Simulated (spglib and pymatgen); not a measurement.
Space group Cmmm (No. 65); a = 7.7710 Å, b = 11.0070 Å, c = 3.8642 Å, α = β = γ = 90.00°

```csv
atom,site,symmetry,x,y,z
Li,4f,..2/m,0.2500,0.2500,0.5000
Mn,2a,mmm,0.0000,0.0000,0.0000
Br,4h,2mm,0.2591,0.5000,0.5000
Br,4i,m2m,0.0000,0.2436,0.0000
```

### Question
List the spots of the zero-order Laue zone for the beam along [1 -1 0].

### Answer
one of each Friedel pair, out to 0.63 1/Å (kinematic intensities, thin crystal, no double diffraction; above 0.5 % of the strongest):

| hkl | g (1/Å) | d (Å) | I (%) |
|---|---|---|---|
| 110 | 0.158 | 6.348 | 18 |
| 001 | 0.259 | 3.864 | 1.5 |
| 111 | 0.303 | 3.301 | 5.9 |
| 1 1 -1 | 0.303 | 3.301 | 5.9 |
| 220 | 0.315 | 3.174 | 60 |
| 221 | 0.408 | 2.453 | 1.3 |
| 2 2 -1 | 0.408 | 2.453 | 1.3 |
| 002 | 0.518 | 1.932 | 100 |
| 331 | 0.539 | 1.856 | 3.0 |
| 3 3 -1 | 0.539 | 1.856 | 3.0 |
| 112 | 0.541 | 1.848 | 3.6 |
| 1 1 -2 | 0.541 | 1.848 | 3.6 |
| 222 | 0.606 | 1.650 | 23 |
| 2 2 -2 | 0.606 | 1.650 | 23 |
| 440 | 0.630 | 1.587 | 63 |

Coordinates from mp-28250 of the Materials Project (computed, not measured). Analysis: spglib and pymatgen, 0.01 Å.
